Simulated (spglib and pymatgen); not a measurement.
Space group C2/m (No. 12); a = 5.548 Å, b = 2.903 Å, c = 6.349 Å, α = γ = 90.00°, β = 101.93°

```tsv
atom	site	symmetry	x	y	z
Mn	2d	2/m	0.0000	0.5000	0.5000
Ag	2a	2/m	0.0000	0.0000	0.0000
O	4i	m	0.1010	0.0000	0.3356
```

**Question.** Generate every atomic position in the conventional cell.

**Answer.** 8 atoms, in fractional coordinates:

```csv
atom,x,y,z
Mn,0.0000,0.5000,0.5000
Mn,0.5000,0.0000,0.5000
Ag,0.0000,0.0000,0.0000
Ag,0.5000,0.5000,0.0000
O,0.1010,0.0000,0.3356
O,0.3990,0.5000,0.6644
O,0.6010,0.5000,0.3356
O,0.8990,0.0000,0.6644
```

Structure: Materials Project mp-996995, relaxed with DFT. (spglib and pymatgen; tolerance 0.01 Å.)
